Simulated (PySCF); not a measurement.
Gas-phase reaction: 2 InH + 3 Br₂ = 2 InBr₃ + 2 H

Energies from PySCF, thermal terms from the rigid-rotor harmonic-oscillator model, ideal gas at 1 bar. † marks an energy on the PBE0/def2-TZVP geometry and frequencies; other levels use their own. Open shells (unrestricted): H (multiplicity 2); the rest are closed-shell singlets. B3LYP is the form with VWN-RPA correlation. In: scalar-relativistic def2 core potential, no spin-orbit coupling. Br: all electrons, no relativistic terms. InH: computed as isolated molecules; such fragments, hydroxides, amides, oligomers or adducts are transient or little studied in the gas.

LDA/def2-TZVP† gives ΔH°(298 K) = -567 kJ.

Task: What do B3LYP/def2-TZVP†, HF/def2-TZVP†, PBE0/def2-TZVP give?

Result: B3LYP/def2-TZVP†: -505 kJ; HF/def2-TZVP†: -751 kJ; PBE0/def2-TZVP: -601 kJ. For scale, ΔH°(298 K) is -567 kJ at this level, -599 kJ at ωB97M-V/def2-TZVP†, and runs from -767 to -255 kJ over the 18 levels computed.
